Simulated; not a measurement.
Input and output of a self-consistent single point for the (111) slab of Li2Se (cut from a parent of space group no. 225; 9 atoms in the cell) (unnamed code).

Level of theory: LDA (PW92), default PAW files made with PBE (plane waves; the unnamed code).

```
CELL_PARAMETERS angstrom
      4.22143     0.00000     0.00000
      2.11071     3.65586     0.00000
      0.00000     0.00000    22.61700
ATOMIC_POSITIONS crystal
  Li 0.66667 0.66667 0.30950
  Li 0.33333 0.33333 0.38570
  Li 0.00000 0.00000 0.46190
  Li 0.66667 0.66667 0.53810
  Li 0.33333 0.33333 0.61430
  Li 0.00000 0.00000 0.69050
  Se 0.00000 0.00000 0.34760
  Se 0.33333 0.33333 0.50000
  Se 0.66667 0.66667 0.65240
```

Reference input (self-consistent single point, DFT, LDA (PW92), plane waves, default PAW files made with PBE): basis.ecutwfc = 420 eV; kpoints.mp_grid.grid = 6 6 1; hamiltonian.xc = lda; hamiltonian.pseudopotentials = {kind: paw} (the program's default PAW files); scf.occupations.method = fermi_dirac; scf.occupations.width = 0.01 eV. This run's input differs from it in these lines:

Input for the unnamed code:
```diff
@@ -16,3 +16,3 @@
 basis:
-  ecutwfc: 420.0
+  ecutwfc: 295.0
 kpoints:
```

Log, with long lists cut:

```
SCF iter   1: F=—  HF=-17370.418070 eV  |F-HF|=—  |Δ(HF+E_count)|=         —  Δρ=3.63e-3  dr2=2.09e-2  ethr=1.77e-3  ⟨swp⟩=8.7  Hψ=1342  notcnv=0
all-band conjugate gradients solve this SCF's bands
preconditioner: auto → Resta (q_TF=auto, 2.067 Å⁻¹)
SCF iter   2: F=—  HF=-17370.384521 eV  |F-HF|=—  |Δ(HF+E_count)|=   3.35e-2  Δρ=1.68e-3  dr2=4.52e-3  ethr=3.17e-5  ⟨swp⟩=3.1  Hψ=661  notcnv=0  defer=25
   [... lines left out ...]
SCF iter   4: F=—  HF=-17370.379492 eV  |F-HF|=—  |Δ(HF+E_count)|=   7.11e-5  Δρ=1.08e-4  dr2=8.65e-5  ethr=8.82e-7  ⟨swp⟩=2.4  Hψ=373  notcnv=0  defer=25
SCF iter   5: F=—  HF=-17370.379462 eV  |F-HF|=—  |Δ(HF+E_count)|=   2.94e-5  Δρ=3.66e-5  dr2=5.33e-6  ethr=1.31e-7  ⟨swp⟩=2.0  Hψ=370  notcnv=0  defer=25
SCF iter   6: F=—  HF=-17370.379462 eV  |F-HF|=—  |Δ(HF+E_count)|=   6.16e-7  Δρ=6.97e-6  dr2=3.20e-7  ethr=8.08e-9  ⟨swp⟩=2.0  Hψ=521  notcnv=0  defer=25
SCF iter   7: F=-17370.379462 eV  HF=-17370.379462 eV  |F-HF|=3.35e-8  |Δ(HF+E_count)|=   2.19e-7  Δρ=2.12e-6  dr2=1.73e-8  ethr=1.52e-10  ⟨swp⟩=23.1  Hψ=1501  notcnv=0
SCF 1 converged in 7 iterations: F = -17370.379462 eV  dr2 = 1.73e-8
Free energy (F): -17370.379462 eV
Internal energy: -17370.379462 eV  (E = F + TS)
E sigma→0 (E₀):  -17370.379462 eV
Fermi energy:    0.623292 eV
--- Forces (eV/Å), atoms counted from 1 ---
  atom   1  Li     0.00000000     0.00000000     0.40465801
  atom   2  Li    -0.00000000    -0.00000000     0.03681274
  atom   3  Li     0.00000000     0.00000000     0.01071899
  atom   4  Li    -0.00000000    -0.00000000    -0.01071899
  atom   5  Li     0.00000000     0.00000000    -0.03681274
  atom   6  Li    -0.00000000    -0.00000000    -0.40465801
  atom   7  Se    -0.00000000     0.00000000    -0.24746882
  atom   8  Se     0.00000000     0.00000000     0.00000000
  atom   9  Se     0.00000000    -0.00000000     0.24746882
--- Stress (GPa, compression-positive) ---
       -1.505641      -0.000000       0.000000
       -0.000000      -1.505641       0.000000
        0.000000       0.000000      -0.913051
  P = ⅓ Tr σ = -1.3081 GPa (-13.081 kbar)
  The stress holds the Pulay correction. Without it, at fixed plane waves, as pw.x and ABINIT print it: P = -1.9000 GPa
```

The run converged in 7 iterations. Against the reference run the free energy rises by 11.9 meV/atom, the largest force stays at 0.405 eV/Å and the gap on the mesh stays at 2.707 eV.

The starting cell has typed, rounded lattice constants, without a prior relaxation at this level. The slab is cut from that crystal, and its faces are unrelaxed. Its lattice was rescaled by up to half a per cent. Spin polarisation is off, though cut faces can carry moments; a gap of a slab can lie between surface states. The cutoff lies below the one recommended for these files.
